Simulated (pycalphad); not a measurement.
All values are pycalphad results on the COST 507 light-alloy database (1999) (1 atm), not direct measurements. The database dates from 1999; later assessments differ in places, in temperatures and in the compounds included. Amounts are mole fractions of atoms. Kinetics are ignored, which matters at the lower temperatures.

Problem. Give the equilibrium state of Ti-2.72Nb (at.%) at 402 °C.

Solution. HCP_A3, fraction 0.979, with 0.73 Nb at.%; BCC_A2, fraction 0.021, with 94.2 Nb at.%.

BCC_A2 is bcc; HCP_A3 is hcp.
